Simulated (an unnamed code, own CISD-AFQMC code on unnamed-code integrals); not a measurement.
H2NS, SMILES `[NH+]S` (lower singlet; H–N–S–H torsion 0°) (charge 1, multiplicity 1). This singlet lies 1.30 eV below the relaxed triplet at the level composite: frozen-core CCSD(T) with HF/cc-pVQZ and the correlation energy extrapolated as X^-3 from cc-pVTZ and cc-pVQZ, plus phaseless AFQMC minus CCSD(T) in cc-pVTZ // PBE0-D3(BJ)/def2-TZVP (unnamed code).

Z-matrix (Å, degrees):
```
N
H 1 1.0291
S 1 1.5085 2 119.38
H 3 1.3803 1 106.74 2 0.00
```
Charge +1, spin multiplicity 1.

Frozen-core energies in cc-pVDZ from the unnamed code at a geometry from PBE0-D3(BJ)/def2-TZVP; the HF reference has <S^2> = 0.00 (restricted, and unstable towards unrestricted orbitals) and the T1 diagnostic is 0.021.

```json
[
 {"level": "HF", "energy (Ha)": "-452.76874"},
 {"level": "MP2", "energy (Ha)": "-453.06379"},
 {"level": "CCSD", "energy (Ha)": "-453.08988"}
]
```

Question: Estimate the energies of CCSD(T), CCSDT, CCSDT(Q), phaseless AFQMC, CISD trial (own CISD-AFQMC code on the unnamed code integrals; ±0.40 mHa) and CCSDTQ, and give each level's difference from CCSDTQ.

Answer: 
```csv
level,energy (Ha),difference from CCSDTQ (mHa)
MP2,-453.06379,40.43
CCSD,-453.08988,14.34
CCSD(T),-453.10242,1.80
CCSDT,-453.10299,1.23
CCSDT(Q),-453.10434,-0.12
"phaseless AFQMC, CISD trial (own CISD-AFQMC code on the unnamed code integrals; ±0.40 mHa)",-453.10443,-0.21
CCSDTQ,-453.10422,0.00
```
